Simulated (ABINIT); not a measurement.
Planning a run of ABINIT 10.8.3 on SnSe2 (P-3m1). The input:

```
acell 3*1.0 Angstrom
rprim 
  3.810999999987 0.000000000003 0.000000000000
  -1.905499999996 3.300422813810 0.000000000000
  0.000000000000 0.000000000000 6.136000000000
ntypat 2
znucl 50 34
natom 3
typat 1 2 2
xred 
  0.000000000000 0.000000000000 0.000000000000
  0.333333333333 0.666666666667 0.249000000000
  0.666666666667 0.333333333333 0.751000000000
pp_dirpath "pseudos"
pseudos "Sn.upf, Se.upf"
ecut 48
ngkpt 3 3 2
nshiftk 1
shiftk 0 0 0
kptopt 1
chksymbreak 0
istwfk *1
occopt 1
irdwfk 1
optdriver 3
nband 124
ecuteps 4
inclvkb 2
awtr 1
symchi 1
indata_prefix "in"
outdata_prefix "out"
tmpdata_prefix "tmp"
```

```sh
OMP_NUM_THREADS=1 mpirun -n 4 abinit run.abi > log
```

Q: Estimate wall time and host memory on 4 MPI ranks of Arm Neoverse V1, shared host.

It took 45 s; on shared hardware allow 22 s to 90 s. Peak host memory was 1.2 GiB.

[Paths, hosts, dates, memory and timing lines, banners, echoed tables and standing remarks are left out of the program output.]

[Logs are printed without paths, hosts, clocks, repeated set-up lines and the standing remarks that a program may print on its own settings, such as how far it seeks lower states.]

[Runs of the session that timed out or met a known fault of the program may be left out.]

[Hosts, paths, dates, database ids (printed as entryN), source tags and the programs' standing remarks are cut or masked in the printed files.]

[G0W0 gaps are taken among the corrected bands and points alone; a level outside them can change the order at an edge.]

[Where the unnamed code stands beside ABINIT at settings called matched, ABINIT's density can come from a denser mesh and the files from another edition; pairs whose starting gaps differed by over 0.03 eV were left out, so agreement reads better than it is.]
